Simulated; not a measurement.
## Lattice dynamics of PbSe2 monolayer (2H)

Task: relax PbSe2 monolayer (2H), then find its harmonic phonons.

Program: an electronic-structure code. Level of theory: DFT LDA, scalar-relativistic, plane waves, PAW. Results are calculated unless marked as measured.

This is a report of a sequence of runs, with most program output left out.

## Step 1: Starting point

The cell holds 3 atoms: 1 Pb and 2 Se. Cell: a = 3.950 Å, b = 3.950 Å, c = 20.000 Å, α = 90.0°, β = 90.0°, γ = 120.0°. Vacuum lies along c.

## Step 2: Rough relaxation

The start is far from rest, so a relaxation with loose tolerances brings it close first.

The program solves this slab on a cell height of its own, 30.5 Å, in place of the one typed.

Contents of input.yaml:

```yaml
crystal:
  lattice:
    - [3.95, 0.0, 0.0]
    - [-1.975, 3.4208, 0.0]
    - [0.0, 0.0, 20.0]
  atoms:
    - { symbol: Pb, position: [0.333333, 0.666667, 0.5] }
    - { symbol: Se, position: [0.666667, 0.333333, 0.58325] }
    - { symbol: Se, position: [0.666667, 0.333333, 0.41675] }
  periodic: [true, true, false]
kpoints:
  mp_grid: { grid: [6, 6, 1] }
hamiltonian:
  xc: lda
scf:
  occupations: { method: gaussian, width: 0.1 }
output:
  forces: true
  stress: true
  eigenvalues: true
relax:
  adjacent_minimum: "off"
  f_tol: 0.05
  max_steps: 80
  cell: { stress_2d_tol: 0.02 }
```

Command:

```bash
$ dft run input.yaml --threads 8 --pin off --max-ram 14336MiB --backend cpu --events-out ev --progress --plain --runs-dir out
```

Run time: 7.2 s. Hardware: 8 threads of Arm Neoverse V2, shared host; peak memory 0.78 GiB; 50 s of CPU time.

Relaxation path:

| step | energy less that of the first step (eV) | largest force component (eV/Å) | volume (Å³) |
| --- | --- | --- | --- |
| 1 | 0.0000 | 0.6144 | 411.58 |
| 2 | -0.0631 | 0.5460 | 390.72 |
| 3 | -0.1180 | 0.2349 | 387.90 |
| 4 | -0.1298 | 0.0190 | 383.32 |
| 5 | -0.1306 | 0.0139 | 379.63 |
| 6 | -0.1307 | 0.0004 | 380.56 |
| 7* | -0.1298 | 0.0003 | 380.56 |

Relaxation steps marked * repeat the geometry before them on a plane-wave basis chosen anew for their cell, so energy and pressure can jump there.

Forces are held to the 12 operations that the run works with; a distortion that breaks them can't arise in this run.

| cell as run | before | after | change |
| --- | --- | --- | --- |
| a (Å) | 3.950 | 3.798 | -3.8 % |
| b (Å) | 3.950 | 3.798 | -3.8 % |

The atoms that moved most (Å, along periodic axes as changes of fractional coordinates times the final cell, across vacuum about the mean position):

| atom | dx | dy | dz | length |
| --- | --- | --- | --- | --- |
| Se2 | 0.000 | 0.000 | 0.116 | 0.116 |
| Se3 | 0.000 | 0.000 | -0.116 | 0.116 |

The relaxed structure:

```
Pb Se
1.0
     3.79823    0.00000    0.00000
    -1.89911    3.28936    0.00000
     0.00000    0.00000   30.46000
Pb Se
1 2
Direct
  0.33333 0.66667 0.32830
  0.66667 0.33333 0.38677
  0.66667 0.33333 0.26982
```

This step gave:

* gap on the k-mesh: 0 eV
* area per atom: 4.165 Å²

The relaxation ends with a largest force component of 3.1e-4 eV/Å.

## Step 3: Relaxation

The cell and atoms are relaxed, since residual forces and stress would shift the frequencies.

input.yaml, the sections that differ from step 2:

```yaml
crystal:
  lattice:
    - [3.798228868, 0.0, 0.0]
    - [-1.899114434, 3.2893626891, 0.0]
    - [0.0, 0.0, 30.46]
  atoms:
    - { symbol: Pb, position: [0.3333333333, 0.6666666667, 0.3282994091] }
    - { symbol: Se, position: [0.6666666667, 0.3333333333, 0.3867743352] }
    - { symbol: Se, position: [0.6666666667, 0.3333333333, 0.2698244829] }
  periodic: [true, true, false]
kpoints:
  mp_grid: { grid: [12, 12, 1] }
relax:
  adjacent_minimum: "off"
  f_tol: 0.005
  max_steps: 80
  cell: { stress_2d_tol: 0.02 }
# hamiltonian, scf, output: as in step 2
```

Elapsed: 14 s, on 8 threads; peak memory 0.93 GiB.

The steps of the relaxation:

| step | energy less that of the first step (eV) | largest force component (eV/Å) | volume (Å³) |
| --- | --- | --- | --- |
| 1 | 0.0000 | 0.1426 | 380.56 |
| 2 | 0.0016 | 0.2091 | 374.89 |
| 3 | -0.0044 | 0.0307 | 376.61 |
| 4 | -0.0045 | 0.0097 | 376.32 |
| 5 | -0.0046 | 0.0002 | 375.89 |
| 6* | -0.0044 | 0.0002 | 375.89 |

Relaxation steps marked * repeat the geometry before them on a plane-wave basis chosen anew for their cell, so energy and pressure can jump there. Relaxation step 2 was tried and not accepted.

Forces are held to the 12 operations that the run works with; a distortion that breaks them can't arise in this run.

| cell as run | before | after | change |
| --- | --- | --- | --- |
| a (Å) | 3.798 | 3.775 | -0.6 % |
| b (Å) | 3.798 | 3.775 | -0.6 % |

The atoms that moved most (Å, along periodic axes as changes of fractional coordinates times the final cell, across vacuum about the mean position):

| atom | dx | dy | dz | length |
| --- | --- | --- | --- | --- |
| Se2 | 0.000 | 0.000 | 0.023 | 0.023 |
| Se3 | 0.000 | 0.000 | -0.023 | 0.023 |

Final coordinates:

```xyz
3
Lattice="3.7749 0.0000 0.0000 -1.8874 3.2691 0.0000 0.0000 0.0000 30.4600" Properties=species:S:1:pos:R:3
Pb    0.0000    2.1794   10.0000
Se    1.8874    1.0897   11.8039
Se    1.8874    1.0897    8.1961
```

Numbers from this step:

```yaml
area_per_atom: 4.114 Å²
```

The relaxation ends with a largest force component of 1.8e-4 eV/Å.

## Step 4: Tight relaxation

Phonons need a cell at rest on their own settings, so the relaxation is repeated with tight tolerances on forces and stress on the k mesh and occupations of the first response run.

Contents of input.yaml:

```yaml
crystal:
  lattice:
    - [3.7748748627, 0.0, 0.0]
    - [-1.8874374313, 3.2691375272, 0.0]
    - [0.0, 0.0, 30.46]
  atoms:
    - { symbol: Pb, position: [0.3333333333, 0.6666666667, 0.3282994091] }
    - { symbol: Se, position: [0.6666666667, 0.3333333333, 0.3875217497] }
    - { symbol: Se, position: [0.6666666667, 0.3333333333, 0.2690770684] }
  periodic: [true, true, false]
kpoints:
  mp_grid: { grid: [12, 12, 1] }
hamiltonian:
  xc: lda
scf:
  occupations: { method: methfessel_paxton, width: 0.15 }
output:
  forces: true
  stress: true
  eigenvalues: true
  write_density: true
  write_potential: true
  elf: true
  volumetric_format: npy
relax:
  adjacent_minimum: "off"
  f_tol: 0.001
  max_steps: 60
  cell: { stress_2d_tol: 0.002 }
```

The job ended after 13 s (8 threads; peak memory 0.92 GiB).

Little changed from the start: no atom moved by 0.005 Å and no cell edge by 0.1 %.

This step gave:

```yaml
area_per_atom: 4.111 Å²
```

Electrostatic potential energy in the ac plane at fractional y = 0.333, with atoms of Se within 0.2 Å of it. With pseudopotentials it is smooth inside the atoms' cores, unlike the true potential.

Ten even steps from '0' (-20 eV) to '9' (0 eV), each cell a mean:
```
99999999999999
99999999999999
99999999999999
99999999999999
99999999999999
99999999999999
99999999999999
99999999999999
99999999999999
99999999999999
99999999999999
99999999999999
99999999999999
99999998777889
88998610122004
65556665444566
65455666555566
78988610122004
99999987666789
99999999999999
99999999999999
99999999999999
99999999999999
99999999999999
```
Columns run along a (3.8 Å; values clipped at the 3rd and 97th percentile), rows up along c (30.5 Å). Atoms in or near the plane, at fractional coordinates: Se at (0.67, 0.39), Se at (0.67, 0.27).

Valence density in the ac plane at fractional y = 0.333, with atoms of Se within 0.2 Å of it. It is the smooth field of the valence electrons, not physical close to the nuclei.

Values in e/Å³, 24 rows by 14 columns, each cell a mean:
```
 0  0  0  0  0  0  0  0  0  0  0  0  0  0
 0  0  0  0  0  0  0  0  0  0  0  0  0  0
 0  0  0  0  0  0  0  0  0  0  0  0  0  0
 0  0  0  0  0  0  0  0  0  0  0  0  0  0
 0  0  0  0  0  0  0  0  0  0  0  0  0  0
 0  0  0  0  0  0  0  0  0  0  0  0  0  0
 0  0  0  0  0  0  0  0  0  0  0  0  0  0
 0  0  0  0  0  0  0  0  0  0  0  0  0  0
 0  0  0  0  0  0  0  0  0  0  0  0  0  0
 0  0  0  0  0  0  0  0  0  0  0  0  0  0
 0  0  0  0  0  0  0  0  0  0  0  0  0  0
 0  0  0  0  0  0  0  0  0  0  0  0  0  0
 0  0  0  0  0  0  0  0  0  0  0  0  0  0
 0  0  0  0  0  0  0  0  0  0  0  0  0  0
 0  0  0  0  0  0  1  2  9 18 13  4  1  0
 0  0  0  0  0  0  0  0  1  1  1  1  0  0
 0  0  0  0  0  0  0  0  0  1  1  0  0  0
 0  0  0  0  0  0  1  2  9 18 14  4  1  0
 0  0  0  0  0  0  0  0  0  0  0  0  0  0
 0  0  0  0  0  0  0  0  0  0  0  0  0  0
 0  0  0  0  0  0  0  0  0  0  0  0  0  0
 0  0  0  0  0  0  0  0  0  0  0  0  0  0
 0  0  0  0  0  0  0  0  0  0  0  0  0  0
 0  0  0  0  0  0  0  0  0  0  0  0  0  0
```
Columns run along a (3.8 Å), rows up along c (30.5 Å). Atoms in or near the plane, at fractional coordinates: Se at (0.67, 0.39), Se at (0.67, 0.27).

ELF in the ac plane at fractional y = 0.333, with atoms of Se within 0.2 Å of it. It is the smooth field of the valence electrons, not physical close to the nuclei.

Ten even steps from '0' (0.00) to '9' (0.78), each cell a mean:
```
00000000000000
00000000000000
00000000000000
00000000000000
00000000000000
00000000000000
00000000000000
00000000000000
00000000000000
00000000000000
00000000000000
00000000000000
00000001111100
31002578999876
63125899756899
43333456666665
33333455555554
63125899756899
31002579999986
00000011222110
00000000000000
00000000000000
00000000000000
00000000000000
```
Columns run along a (3.8 Å), rows up along c (30.5 Å). Atoms in or near the plane, at fractional coordinates: Se at (0.67, 0.39), Se at (0.67, 0.27).

The largest force component left is 0.041 meV/Å, within the tolerances set.

## Step 5: Modes at Γ

The zone centre comes first: it holds the modes that light can see, as far as symmetry allows. No field response is asked, since the mesh shows no gap.

input.yaml, the sections that differ from step 4:

```yaml
crystal:
  lattice:
    - [3.7739076425, 0.0, 0.0]
    - [-1.8869538212, 3.2682998899, 0.0]
    - [0.0, 0.0, 30.46]
  atoms:
    - { symbol: Pb, position: [0.3333333333, 0.6666666667, 0.3282994091] }
    - { symbol: Se, position: [0.6666666667, 0.3333333333, 0.3875029088] }
    - { symbol: Se, position: [0.6666666667, 0.3333333333, 0.2690959093] }
  periodic: [true, true, false]
output:
  eigenvalues: true
phonons:
  method: dfpt
# kpoints, hamiltonian, scf: as in step 4
# relax: removed
```

It took 43 s on 8 threads; peak memory 1.9 GiB.

This step gave:

```
sum-rule residual before enforcement                    : 5.52e-5 eV/Å²
point group                                             : -6m2
highest optical mode at the zone centre (no LO-TO term) : 174.9 cm⁻¹
lowest optical zone-centre mode                         : -58.93 cm⁻¹
```

Patterns of degenerate modes are one choice out of their space. Modes at Γ, with each element's share of the kinetic energy (negative means imaginary):

| mode | frequency (cm⁻¹) | symmetry | Pb % | Se % |
| --- | --- | --- | --- | --- |
| 1 | -58.9 | E'' | 0 | 100 |
| 2 | -58.9 | E'' | 0 | 100 |
| 3 | 0.0 | acoustic | 57 | 43 |
| 4 | 0.0 | acoustic | 57 | 43 |
| 5 | 0.0 | acoustic | 57 | 43 |
| 6 | 110.7 | E' | 43 | 57 |
| 7 | 110.7 | E' | 43 | 57 |
| 8 | 142.6 | A2'' | 43 | 57 |
| 9 | 174.9 | A1' | 0 | 100 |

Displacements in mode 1 (-58.9 cm⁻¹), the largest set to 1:
```
Pb1  0.00  0.00  0.00
Se2  0.01  1.00  0.00
Se3 -0.01 -1.00  0.00
```

Displacements in mode 9 (174.9 cm⁻¹), the largest set to 1:
```
Pb1  0.00  0.00  0.00
Se2  0.00  0.00 -1.00
Se3  0.00  0.00  1.00
```

Before it was imposed, the acoustic sum rule was missed by 5.5e-5 eV/Å². Small misses are needed for a sound result but don't prove that mesh and cutoff are converged. The lowest optical mode is imaginary, 58.9i cm⁻¹, so the energy falls along it.

## Step 6: The dispersion

Stability and thermal properties need the whole zone. Linear response on a 3×3×1 q mesh gives force constants as far as a supercell of that size would.

input.yaml: that of step 5 with these lines changed.

```diff
@@ -20 +20,10 @@
   method: dfpt
+  qmesh: [3, 3, 1]
+  temperatures: { t_max: 1000, t_step: 50 }
+  qpath:
+    path:
+      - [0.0, 0.0, 0.0]
+      - [0.5, 0.0, 0.0]
+      - [0.33333333, 0.33333333, 0.0]
+      - [0.0, 0.0, 0.0]
+    npoints: 10
```

Wall time 2.9 min (8 threads); peak memory 2.4 GiB; 22 min of CPU time.

Numbers from this step:

```yaml
sum_rule_residual_before_enforcement: 4.51e-5 eV/Å²
lowest_frequency_on_the_path: -58.93 cm⁻¹
highest_frequency_on_the_path_or_at_a_solved_wavevector: 179.3 cm⁻¹
lowest_mode_on_the_q_mesh_acoustic_modes_at_gamma_apart: -58.93 cm⁻¹
```

Frequencies (cm⁻¹) solved at each irreducible wavevector; negative means imaginary. Frequencies by wavevector, by row:

| q in reciprocal lattice units | star | mode 1 | mode 2 | mode 3 | mode 4 | mode 5 | mode 6 | mode 7 | mode 8 | mode 9 |
| --- | --- | --- | --- | --- | --- | --- | --- | --- | --- | --- |
| 0 0 0 | 1 | -58.9 | -58.9 | 0 | 0 | 0 | 110.7 | 110.7 | 142.6 | 174.9 |
| 0 0.3333 0 | 6 | -26.6 | -21.7 | 36.8 | 87.1 | 87.6 | 108 | 114.8 | 135.6 | 173.8 |
| 0.3333 0.3333 0 | 2 | -52.4 | 72.8 | 90.2 | 95.1 | 97.5 | 98.6 | 116.9 | 132.6 | 179.3 |

Interpolated from a 3×3×1 q mesh. The phonon branches at the labelled points (cm⁻¹):

| point | branch 1 | branch 2 | branch 3 | branch 4 | branch 5 | branch 6 | branch 7 | branch 8 | branch 9 |
| --- | --- | --- | --- | --- | --- | --- | --- | --- | --- |
| Γ | -59 | -59 | 0 | 0 | 0 | 111 | 111 | 143 | 175 |
| halfway | -37 | -34 | 32 | 67 | 71 | 108 | 113 | 139 | 173 |
| M | 4 | 18 | 40 | 102 | 105 | 107 | 118 | 129 | 176 |
| halfway | -47 | 57 | 66 | 100 | 100 | 104 | 124 | 127 | 178 |
| K | -52 | 73 | 90 | 95 | 97 | 99 | 117 | 133 | 179 |
| halfway | -50 | 36 | 42 | 74 | 75 | 107 | 116 | 137 | 173 |
| Γ | -59 | -59 | 0 | 0 | 0 | 111 | 111 | 143 | 175 |

Tetrahedra on a 21×21×1 mesh, mean over bins of 2 cm-1. Interpolated from a 3×3×1 q mesh. The phonon density of states by wavenumber; read off at these points:

| wavenumber (cm⁻¹) | phonon density of states (1/cm⁻¹/cell) |
| --- | --- |
| -59.0 | 0.00418 |
| -53.0 | 0.0277 |
| -51.0 | 0.114 |
| -47.0 | 0.0566 |
| -39.0 | 0.0262 |
| -33.0 | 0.0200 |
| -27.0 | 0.0123 |
| -21.0 | 0.00708 |
| -13.0 | 0.0051 |
| -7.0 | 0.00452 |
| -1.0 | 0.00354 |
| 5.0 | 0.00643 |
| 11.0 | 0.0104 |
| 19.0 | 0.0185 |
| 25.0 | 0.0230 |
| 31.0 | 0.0299 |
| 37.0 | 0.0426 |
| 43.0 | 0.0466 |
| 51.0 | 0.0405 |
| 57.0 | 0.0372 |
| 63.0 | 0.0355 |
| 69.0 | 0.0345 |
| 77.0 | 0.0290 |
| 83.0 | 0.0339 |
| 89.0 | 0.0412 |
| 95.0 | 0.0781 |
| 101.0 | 0.124 |
| 107.0 | 0.174 |
| 109.0 | 0.0932 |
| 115.0 | 0.0516 |
| 121.0 | 0.0610 |
| 127.0 | 0.0495 |
| 129.0 | 0.101 |
| 133.0 | 0.0496 |
| 141.0 | 0.0616 |
| 147.0 | 0 |
| 153.0 | 0 |
| 159.0 | 0 |
| 167.0 | 0 |
| 173.0 | 0.182 |
| 179.0 | 0.0444 |

The partial phonon density of states has structure finer than the step of the table below, so its rows give means over 10 cm⁻¹, whole bins alone (the curve runs from -68.9 to 195 cm⁻¹). Peaks (cm⁻¹: height): Pb -49.0: 0.0236, 22.2: 0.0129, 37.1: 0.0272, 108.4: 0.0444, 174.7: 0.0171; Se -49.0: 0.0619, 37.1: 0.0307, 106.7: 0.0904, 129.9: 0.0544, 174.7: 0.124.

Phonopy on the run's constants, 17x17x1 mesh, Gaussian sigma 2.0 cm-1. Interpolated from a 3×3×1 q mesh. Table of partial phonon density of states by wavenumber; means over each step; values in 1/cm⁻¹/cell:

| wavenumber (cm⁻¹) | Pb | Se |
| --- | --- | --- |
| -60 | 4.6e-4 | 0.00657 |
| -50 | 0.0162 | 0.0450 |
| -40 | 0.00900 | 0.0208 |
| -30 | 0.00631 | 0.0114 |
| -20 | 0.00230 | 0.00446 |
| -10 | 0.00208 | 0.00350 |
| 0 | 0.00167 | 9.7e-4 |
| 10 | 0.00317 | 0.00484 |
| 20 | 0.00933 | 0.0134 |
| 30 | 0.0126 | 0.0134 |
| 40 | 0.0254 | 0.0253 |
| 50 | 0.0198 | 0.0225 |
| 60 | 0.0161 | 0.0183 |
| 70 | 0.0139 | 0.0195 |
| 80 | 0.0111 | 0.0203 |
| 90 | 0.0164 | 0.0329 |
| 100 | 0.0338 | 0.0689 |
| 110 | 0.0367 | 0.0639 |
| 120 | 0.0191 | 0.0432 |
| 130 | 0.0177 | 0.0469 |
| 140 | 0.0141 | 0.0255 |
| 150 | 4.6e-4 | 6.6e-4 |
| 160 | 3.0e-7 | 4.9e-6 |
| 170 | 0.00525 | 0.0443 |
| 180 | 0.00703 | 0.0431 |

Symmetry leaves 3 wavevectors to solve. The lowest mode among them, the acoustic zeros apart, lies at Γ and is imaginary, 58.9i cm⁻¹, so the energy falls along it.

## Step 7: Isotope substitution, element Pb, natural mass 207.2 amu

An isotope changes the mass and not the force constants, so no new electronic calculation is needed; the shifts show which modes move this element.

The same force constants with the mass of Pb changed from 207.200 to 203.973 u (phonopy, no LO-TO term). Both lists are sorted by frequency; levels can cross, so a row need not hold one and the same mode. Modes under 3 cm⁻¹ are left out. Isotope shifts, by row:

| q | rank | natural mass (cm⁻¹) | changed mass (cm⁻¹) |
| --- | --- | --- | --- |
| 0 0 0 | 1 | -58.93 | -58.93 |
| 0 0 0 | 2 | -58.93 | -58.93 |
| 0 0 0 | 6 | 110.7 | 111.1 |
| 0 0 0 | 7 | 110.7 | 111.1 |
| 0 0 0 | 8 | 142.6 | 143.1 |
| 0 0 0 | 9 | 174.9 | 174.9 |
| 0 0.3333 0 | 1 | -26.66 | -26.78 |
| 0 0.3333 0 | 2 | -21.66 | -21.66 |
| 0 0.3333 0 | 3 | 36.77 | 36.94 |
| 0 0.3333 0 | 4 | 87.09 | 87.45 |
| 0 0.3333 0 | 5 | 87.58 | 87.63 |
| 0 0.3333 0 | 6 | 108 | 108.2 |
| 0 0.3333 0 | 7 | 114.8 | 115.2 |
| 0 0.3333 0 | 8 | 135.6 | 135.9 |
| 0 0.3333 0 | 9 | 173.8 | 174 |
| 0.3333 0.3333 0 | 1 | -52.38 | -52.53 |
| 0.3333 0.3333 0 | 2 | 72.82 | 73.21 |
| 0.3333 0.3333 0 | 3 | 90.18 | 90.62 |
| 0.3333 0.3333 0 | 4 | 95.08 | 95.08 |
| 0.3333 0.3333 0 | 5 | 97.45 | 98.11 |
| 0.3333 0.3333 0 | 6 | 98.61 | 98.61 |
| 0.3333 0.3333 0 | 7 | 116.9 | 116.9 |
| 0.3333 0.3333 0 | 8 | 132.6 | 132.9 |
| 0.3333 0.3333 0 | 9 | 179.3 | 179.5 |

A mode of this element alone would shift by +0.79 %. The highest zone-centre frequency without the field goes from 174.9 to 174.9 cm⁻¹ (+0.0 %).

## Step 8: Another isotope, element Se, natural mass 78.971 amu

The same for Se, from 78.97 to 81.92 u.

A mode of this element alone would shift by -1.81 %. The highest zone-centre frequency without the field goes from 174.9 to 171.8 cm⁻¹ (-1.8 %).

## Step 9: Summary of results

```json
{"space group after relaxation (within 0.01 Å)": "P-6m2", "area per atom": "4.11 Å²", "electronic character": "no gap on this mesh", "highest optical mode at the zone centre (no LO-TO term)": "175 cm⁻¹", "lowest optical zone-centre mode": "-58.9 cm⁻¹", "lowest mode on the q mesh (acoustic modes at Γ apart)": "-58.9 cm⁻¹", "highest frequency on the path or at a solved wavevector": "179 cm⁻¹", "imaginary modes on the 3×3×1 q mesh": "yes"}
```

In words: Modes are clearly imaginary (beyond 10i cm⁻¹) at 3 of the 3 irreducible wavevectors, most at Γ (58.9i cm⁻¹), so this structure is not a minimum of the energy. The optical modes at Γ span -59 to 175 cm⁻¹ (negative means imaginary). The highest mode in this list at Γ, 174.9 cm⁻¹, is mostly motion of Se (100 % of the kinetic energy). With no gap, or one that is small against the smearing, the frequencies hang on the k mesh and the smearing, most of all near Kohn anomalies. In a sheet or slab the interpolated bending branch near Γ is rough, since the rotational sum rule isn't imposed. Spin-orbit coupling is left out, which can matter for the heavy elements here. A phonon run warned that its eigensolver left some bands unconverged in a pass. The starting cell was built on a prototype and not taken from a measurement. These are harmonic frequencies at zero temperature: anharmonic shifts, linewidths and thermal expansion are left out.

[Logs are printed without paths, hosts, clocks, repeated set-up lines and the standing remarks that a program may print on its own settings, such as how far it seeks lower states.]

[Hosts, paths, dates, database ids (printed as entryN), source tags and the programs' standing remarks are cut or masked in the printed files.]
